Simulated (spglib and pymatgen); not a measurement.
Total pair distribution g(r) of the ideal crystal, all pairs weighted alike, broadened by a Gaussian of σ = 0.08 Å:

```json
[
 {"r (Å)": "1.7", "g(r)": "0.00"},
 {"r (Å)": "1.8", "g(r)": "0.12"},
 {"r (Å)": "1.9", "g(r)": "1.00"},
 {"r (Å)": "2.0", "g(r)": "2.16"},
 {"r (Å)": "2.1", "g(r)": "1.77"},
 {"r (Å)": "2.2", "g(r)": "1.07"},
 {"r (Å)": "2.3", "g(r)": "0.67"},
 {"r (Å)": "2.4", "g(r)": "0.95"},
 {"r (Å)": "2.5", "g(r)": "1.91"},
 {"r (Å)": "2.6", "g(r)": "2.04"},
 {"r (Å)": "2.7", "g(r)": "1.38"},
 {"r (Å)": "2.8", "g(r)": "0.40"},
 {"r (Å)": "2.9", "g(r)": "0.60"},
 {"r (Å)": "3.0", "g(r)": "1.30"},
 {"r (Å)": "3.1", "g(r)": "1.02"},
 {"r (Å)": "3.2", "g(r)": "0.37"},
 {"r (Å)": "3.3", "g(r)": "0.16"},
 {"r (Å)": "3.4", "g(r)": "0.08"},
 {"r (Å)": "3.5", "g(r)": "0.43"},
 {"r (Å)": "3.6", "g(r)": "1.57"},
 {"r (Å)": "3.7", "g(r)": "2.01"},
 {"r (Å)": "3.8", "g(r)": "1.11"},
 {"r (Å)": "3.9", "g(r)": "0.76"},
 {"r (Å)": "4.0", "g(r)": "0.81"},
 {"r (Å)": "4.1", "g(r)": "1.19"},
 {"r (Å)": "4.2", "g(r)": "1.90"},
 {"r (Å)": "4.3", "g(r)": "2.09"},
 {"r (Å)": "4.4", "g(r)": "1.93"},
 {"r (Å)": "4.5", "g(r)": "1.36"},
 {"r (Å)": "4.6", "g(r)": "0.80"},
 {"r (Å)": "4.7", "g(r)": "0.47"},
 {"r (Å)": "4.8", "g(r)": "0.20"},
 {"r (Å)": "4.9", "g(r)": "0.14"},
 {"r (Å)": "5.0", "g(r)": "0.22"},
 {"r (Å)": "5.1", "g(r)": "0.49"},
 {"r (Å)": "5.2", "g(r)": "0.99"},
 {"r (Å)": "5.3", "g(r)": "1.19"},
 {"r (Å)": "5.4", "g(r)": "1.27"},
 {"r (Å)": "5.5", "g(r)": "1.26"},
 {"r (Å)": "5.6", "g(r)": "1.29"},
 {"r (Å)": "5.7", "g(r)": "1.07"},
 {"r (Å)": "5.8", "g(r)": "0.76"},
 {"r (Å)": "5.9", "g(r)": "0.78"},
 {"r (Å)": "6.0", "g(r)": "0.77"}
]
```

Problem. To which candidate does the pair distribution belong?
A. Tb2MnSbO7, Imma (No. 74), a = 7.1481 Å, b = 7.4860 Å, c = 10.3976 Å, α = β = γ = 90.00°
B. BaTbMn2O5, P4/nmm, origin choice 1 (No. 129), a = b = 5.6307 Å, c = 7.8497 Å, α = β = γ = 90.00°
C. BaTbMn2O6, Cmmm (No. 65), a = 7.8060 Å, b = 7.9497 Å, c = 7.8075 Å, α = β = γ = 90.00°
D. Mn2InSbO6, P1 (No. 1), a = 6.3599 Å, b = 6.3823 Å, c = 6.3878 Å, α = 90.95°, β = 90.96°, γ = 90.75°

Solution. A, Tb2MnSbO7, Imma (No. 74), a = 7.1481 Å, b = 7.4860 Å, c = 10.3976 Å, α = β = γ = 90.00°

Other candidates: BaTbMn2O6, DFT-relaxed, Materials Project mp-558858; Mn2InSbO6, DFT-relaxed, Materials Project mp-1222032; BaTbMn2O5, DFT-relaxed, Materials Project mp-1106241.

Structure: Materials Project mp-1217713, relaxed with DFT. Analysis: spglib and pymatgen, 0.01 Å.
